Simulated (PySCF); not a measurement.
Gas-phase reaction: AlH + Cl2 → AlHCl2

Energies from PySCF, thermal terms from the rigid-rotor harmonic-oscillator model, ideal gas at 1 bar. † marks an energy on the PBE0/def2-TZVP geometry and frequencies; other levels use their own. 6-31G* has spherical d functions here. All species are closed-shell singlets. B3LYP is the form with VWN-RPA correlation. AlHCl2: computed as isolated molecules; such fragments, hydroxides, amides, oligomers or adducts are transient or little studied in the gas. The harmonic model lacks anharmonicity and excited electronic states, which grow with temperature; levels with a mode under 35 cm⁻¹ are left out.

ΔH° and ΔS° at 298 K: B3LYP/6-31G* -594 kJ, -123 J/K; M06-2X/def2-TZVP† -607 kJ, -122 J/K; PBE0/def2-SVP† -631 kJ, -122 J/K; PBE0/def2-TZVP -604 kJ, -122 J/K.

**Question.** With the heat capacities included, give log10 K (1 bar) at 800, 1000, 1400, 1800, 2000 K from B3LYP/6-31G*, M06-2X/def2-TZVP†, PBE0/def2-SVP†, PBE0/def2-TZVP.

**Answer.** 
```
T (K)  B3LYP/6-31G*  M06-2X/def2-TZVP†  PBE0/def2-SVP†  PBE0/def2-TZVP
-----  ------------  -----------------  --------------  --------------
800            32.4               33.3            34.8            33.1
1000           24.6               25.4            26.6            25.2
1400           15.8               16.4            17.3            16.3
1800           11.0               11.4            12.1            11.3
2000            9.3                9.7            10.3             9.6
```
